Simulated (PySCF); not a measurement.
Gas-phase reaction: 2 Al2H6 + 6 NH2 ⇌ 4 AlH3.NH3 + N2

Method: PySCF energies plus ideal-gas RRHO corrections (1 bar). † marks an energy on the PBE0/def2-TZVP geometry and frequencies; other levels use their own. CCSD(T) freezes the core. 6-31G* has spherical d functions here. Open shells (unrestricted): NH2 (multiplicity 2); the rest are closed-shell singlets. B3LYP is the form with VWN-RPA correlation. Adducts (AlH3.NH3) have no counterpoise correction, and HF, PBE, BLYP, B3LYP and PBE0 lack dispersion. Al2H6, AlH3.NH3: computed as isolated molecules; such fragments, hydroxides, amides, oligomers or adducts are transient or little studied in the gas. CCSD(T) isn't extrapolated to the basis-set limit; its ΔH°(298 K) is -1491.9 kJ in def2-SVP and -1438.5 kJ in def2-TZVPP. The harmonic model lacks anharmonicity and excited electronic states, which grow with temperature; levels with a mode under 35 cm⁻¹ are left out.

ΔH° and ΔS° at 298 K: B3LYP/6-31G* -1446 kJ, -447 J/K; B3LYP/def2-TZVP† -1383 kJ, -447 J/K; BLYP/def2-TZVP† -1378 kJ, -447 J/K; CCSD(T)/def2-SVP† -1492 kJ, -447 J/K.

Problem. With the heat capacities included, give log10 K (1 bar) at 500, 800, 1000, 1600, 1800 K from B3LYP/6-31G*, B3LYP/def2-TZVP†, BLYP/def2-TZVP†, CCSD(T)/def2-SVP†.

Solution. 
```json
[
 {"T (K)": "500", "B3LYP/6-31G*": "127.6", "B3LYP/def2-TZVP†": "121.0", "BLYP/def2-TZVP†": "120.5", "CCSD(T)/def2-SVP†": "132.4"},
 {"T (K)": "800", "B3LYP/6-31G*": "70.9", "B3LYP/def2-TZVP†": "66.8", "BLYP/def2-TZVP†": "66.5", "CCSD(T)/def2-SVP†": "73.9"},
 {"T (K)": "1000", "B3LYP/6-31G*": "52.1", "B3LYP/def2-TZVP†": "48.7", "BLYP/def2-TZVP†": "48.5", "CCSD(T)/def2-SVP†": "54.5"},
 {"T (K)": "1600", "B3LYP/6-31G*": "24.0", "B3LYP/def2-TZVP†": "22.0", "BLYP/def2-TZVP†": "21.8", "CCSD(T)/def2-SVP†": "25.5"},
 {"T (K)": "1800", "B3LYP/6-31G*": "18.9", "B3LYP/def2-TZVP†": "17.1", "BLYP/def2-TZVP†": "16.9", "CCSD(T)/def2-SVP†": "20.2"}
]
```
